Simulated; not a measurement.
Job for the program: R-CCSD(T)/cc-pV(Q+d)Z on H4Si2 (SMILES [SiH][SiH3]). Files ending in .json are basis or fitting sets from the Basis Set Exchange.

Input for the program:
```yaml
crystal:
  periodic: [false, false, false]
  atoms:
    - {symbol: Si, position_ang: [1.70935129, 0.80713305, 0.07067411]}
    - {symbol: Si, position_ang: [-0.57895399, 0.10256100, -0.04586989]}
    - {symbol: H, position_ang: [2.10733848, -0.65966229, 0.17700493]}
    - {symbol: H, position_ang: [-1.55417001, 1.21392894, -0.18003522]}
    - {symbol: H, position_ang: [-0.76202628, -0.80719201, -1.21054607]}
    - {symbol: H, position_ang: [-0.92153946, -0.65676867, 1.18877214]}
basis:
  gaussian:
    orbitals: cc-pV_Q+d_Z.json
magnetization: {spin_polarized: false}
correlation: {method: ccsd_t, electrons: outside_noble_gas}
scf: {lower_state_search: off}
```

Output:

```
WARN dft: RAYON_NUM_THREADS=2 ignored (pool sized by the plan → 2); use --threads N
Functional definition: HF
these checks for a lower state are left out or cut short: stability, starts, cluster_reference, orbital_swaps, neighbouring_geometries, increment
integrals: 1.55 GiB planned
1482 factors; integrals over basis functions are off by at most 8.9e-4 eV
mean field: 0.78 GiB planned
mean field evaluation 1: about -15785.5889 eV, gradient 1.2e1 eV
mean field evaluation 2: about -15785.5895 eV, gradient 1.2e1 eV
mean field evaluation 4: about -15786.7129 eV, gradient 1.2e0 eV
mean field evaluation 8: about -15786.7258 eV, gradient 5.2e-5 eV
mean field -15786.72583550 eV, -580.1514738274 hartree, gradient 1.8e-6 eV, S^2 0.000000; 0 other end points of the search recorded, 0 dependent functions left out
10 core orbitals not correlated
reference -15786.72583550 eV, -580.1514738274 hartree; 6, 6 occupied and 232, 232 virtual orbitals, 1482 factors
second order -6.75350731 eV of doubles, -0.00000000 eV of singles
coupled cluster: 1.80 GiB planned
cycle   1  -7.54678067 eV  change   -7.9e-1 eV  update   8.0e-2
cycle   2  -7.90562244 eV  change   -3.6e-1 eV  update   3.2e-2
cycle   3  -7.93587813 eV  change   -3.0e-2 eV  update   1.2e-2
cycle   4  -7.93175043 eV  change    4.1e-3 eV  update   5.0e-3
cycle   5  -7.93151632 eV  change    2.3e-4 eV  update   1.8e-3
cycle   6  -7.93167661 eV  change   -1.6e-4 eV  update   7.5e-4
cycle   7  -7.93182153 eV  change   -1.4e-4 eV  update   2.9e-4
cycle   8  -7.93195124 eV  change   -1.3e-4 eV  update   1.1e-4
cycle   9  -7.93194337 eV  change    7.9e-6 eV  update   4.1e-5
cycle  10  -7.93192526 eV  change    1.8e-5 eV  update   1.5e-5
cycle  11  -7.93192964 eV  change   -4.4e-6 eV  update   5.5e-6
perturbative correction -0.29336571 eV, -0.0107809910 hartree
Total energy: -15794.95113084 eV, -580.4537478560 hartree
Checks for a lower state left out: stability, starts, cluster_reference, orbital_swaps, neighbouring_geometries, increment
```

Self-consistency was reached.

Cost: about 4 core-minutes (a rough figure).
